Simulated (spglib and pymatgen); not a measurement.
Simulated powder pattern, Co Kα, λ = 1.79026 Å (kinematic, ideal powder, no thermal factors, no anomalous dispersion; the 14 strongest lines at most, above 1 %, up to 2θ = 90°):

```json
[
 {"2θ (°)": "24.73", "I/Imax (%)": "54"},
 {"2θ (°)": "26.14", "I/Imax (%)": "47"},
 {"2θ (°)": "26.17", "I/Imax (%)": "60"},
 {"2θ (°)": "28.29", "I/Imax (%)": "36"},
 {"2θ (°)": "29.68", "I/Imax (%)": "19"},
 {"2θ (°)": "37.61", "I/Imax (%)": "34"},
 {"2θ (°)": "40.52", "I/Imax (%)": "100"},
 {"2θ (°)": "41.90", "I/Imax (%)": "38"},
 {"2θ (°)": "42.39", "I/Imax (%)": "22"},
 {"2θ (°)": "43.83", "I/Imax (%)": "18"},
 {"2θ (°)": "46.09", "I/Imax (%)": "49"},
 {"2θ (°)": "46.16", "I/Imax (%)": "44"},
 {"2θ (°)": "50.24", "I/Imax (%)": "21"},
 {"2θ (°)": "53.77", "I/Imax (%)": "19"}
]
```

### Question
To which candidate does the pattern belong?
A) Ca(BiAu3)2, P3m1 (No. 156), a = b = 5.6565 Å, c = 13.9276 Å, α = β = 90.00°, γ = 120.00°
B) Ca3InAu3, Pnma (No. 62), a = 16.7206 Å, b = 4.5734 Å, c = 8.9734 Å, α = β = γ = 90.00°
C) Zr2InAu2, P4₂/mnm (No. 136), a = b = 7.5770 Å, c = 7.0912 Å, α = β = γ = 90.00°
D) La(In2Au)2, Pnma (No. 62), a = 18.6481 Å, b = 4.7167 Å, c = 7.4820 Å, α = β = γ = 90.00°

### Answer
B, Ca3InAu3, Pnma (No. 62), a = 16.7206 Å, b = 4.5734 Å, c = 8.9734 Å, α = β = γ = 90.00°

Other candidates: Zr2InAu2, DFT-relaxed, Materials Project mp-1207424; Ca(BiAu3)2, DFT-relaxed, Materials Project mp-1227488; La(In2Au)2, DFT-relaxed, Materials Project mp-21523.

The structure is the DFT-relaxed one (GGA, GGA+U or r2SCAN) of Materials Project entry mp-606503. Worked out with spglib and pymatgen to 0.01 Å.
